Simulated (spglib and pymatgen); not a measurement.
Space group I4/mmm (No. 139); a = b = 4.252 Å, c = 10.092 Å, α = β = γ = 90.00°

```json
[
 {"atom": "Tb", "site": "2a", "symmetry": "4/mmm", "x": "0.0000", "y": "0.0000", "z": "0.0000"},
 {"atom": "Ge", "site": "4e", "symmetry": "4mm", "x": "0.0000", "y": "0.0000", "z": "0.3801"},
 {"atom": "Pd", "site": "4d", "symmetry": "-4m2", "x": "0.0000", "y": "0.5000", "z": "0.2500"}
]
```

In the conventional cell, repeated periodically, the Ge atom at (0.0000, 0.0000, 0.3801) of the first cell is replaced by Sc; no atom relaxes.

Question: Give the symmetry of the changed crystal and its independent sites.

Answer: Tetragonal, point group 4mm (order 8, from 16), Pearson symbol tP10. (No energy is implied.) Sites in one of the equivalent settings:

Space group P4mm (No. 99); a = 4.2515 Å, b = 4.2515 Å, c = 10.0915 Å, α = 90.00°, β = 90.00°, γ = 90.00°

```json
[
 {"atom": "Tb", "site": "1a", "symmetry": "4mm", "x": "0.0000", "y": "0.0000", "z": "0.0000"},
 {"atom": "Ge", "site": "1b", "symmetry": "4mm", "x": "0.5000", "y": "0.5000", "z": "0.1199"},
 {"atom": "Sc", "site": "1a", "symmetry": "4mm", "x": "0.0000", "y": "0.0000", "z": "0.3801"},
 {"atom": "Pd", "site": "2c", "symmetry": "2mm.", "x": "0.0000", "y": "0.5000", "z": "0.2500"},
 {"atom": "Tb", "site": "1b", "symmetry": "4mm", "x": "0.5000", "y": "0.5000", "z": "0.5000"},
 {"atom": "Ge", "site": "1a", "symmetry": "4mm", "x": "0.0000", "y": "0.0000", "z": "0.6199"},
 {"atom": "Ge", "site": "1b", "symmetry": "4mm", "x": "0.5000", "y": "0.5000", "z": "0.8801"},
 {"atom": "Pd", "site": "2c", "symmetry": "2mm.", "x": "0.0000", "y": "0.5000", "z": "0.7500"}
]
```

Coordinates from mp-5351 of the Materials Project (computed, not measured). (spglib and pymatgen; tolerance 0.01 Å.)
